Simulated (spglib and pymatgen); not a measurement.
**Ce5CuSn3: a form to analyse**

Space group P6₃/mcm (No. 193); a = 9.477 Å, b = 9.477 Å, c = 6.449 Å, α = 90.00°, β = 90.00°, γ = 120.00°

| atom | site | symmetry | x | y | z |
|---|---|---|---|---|---|
| Ce | 6g | m2m | 0.2647 | 0.2647 | 0.7500 |
| Ce | 4d | 3.2 | 0.3333 | 0.6667 | 0.0000 |
| Cu | 2b | -3.m | 0.0000 | 0.0000 | 0.0000 |
| Sn | 6g | m2m | 0.3845 | 0.3845 | 0.2500 |

Question: List the strongest reflections for Co Kα radiation (λ = 1.79026 Å).

Answer: Simulated powder pattern, Co Kα, λ = 1.79026 Å (kinematic, ideal powder, no thermal factors, no anomalous dispersion; the 30 strongest lines at most, above 1 %, up to 2θ = 90°):

```csv
2θ (°),I/Imax (%),hkl
32.23,11,(0002)
33.54,11,(2 1 -3 0)
34.70,4.4,(1 0 -1 2)
37.35,74,(2 1 -3 1)
38.20,79,(3 0 -3 0)
39.24,100,(1 1 -2 2)
49.29,15,(3 1 -4 1)
51.73,2.3,(4 0 -4 0)
55.91,27,(2 2 -4 2)
59.37,14,(3 2 -5 1)
59.97,5.8,(4 1 -5 0)
60.87,18,(2 1 -3 3)
62.27,7.2,(4 0 -4 2)
67.45,9.6,(0004)
69.04,3.4,(3 3 -6 0)
69.74,13,(4 1 -5 2)
69.88,5.3,(3 1 -4 3)
70.49,4.7,(4 2 -6 0)
71.39,3.0,(3 3 -6 1)
72.82,9.5,(4 2 -6 1)
74.78,2.9,(5 1 -6 0)
75.45,5.9,(5 0 -5 2)
77.05,11,(5 1 -6 1)
77.47,2.3,(2 1 -3 4)
78.25,2.6,(3 3 -6 2)
78.39,6.2,(3 2 -5 3)
79.64,2.3,(4 2 -6 2)
80.24,19,(3 0 -3 4)
85.86,2.3,(5 2 -7 0)
88.07,3.6,(5 2 -7 1)
```

Coordinates from mp-1190264 of the Materials Project (computed, not measured). Analysis: spglib and pymatgen, 0.01 Å.
